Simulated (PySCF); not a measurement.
Gas-phase reaction: (CH3)3N + C3H4 (allene) ⇌ (CH3)2NH + 2 C2H3 (vinyl)

Computed with PySCF (xtb for GFN2) and rigid-rotor harmonic-oscillator thermochemistry at 1 bar. † marks an energy on the PBE0/def2-TZVP geometry and frequencies; other levels use their own. Open shells (unrestricted): C2H3 (vinyl) (multiplicity 2); the rest are closed-shell singlets. GFN2 has no spin-polarisation term.

M06-2X/def2-TZVP† gives ΔH°(298 K) = 422 kJ.

Q: What do PBE0/def2-QZVP†, PBE0/def2-TZVP, GFN2-xTB give?

A: PBE0/def2-QZVP†: 405 kJ; PBE0/def2-TZVP: 408 kJ; GFN2-xTB: 557 kJ. For scale, ΔH°(298 K) is 422 kJ at this level, 424 kJ at ωB97M-V/def2-TZVP†, and runs from 383 to 557 kJ over the 14 levels computed.
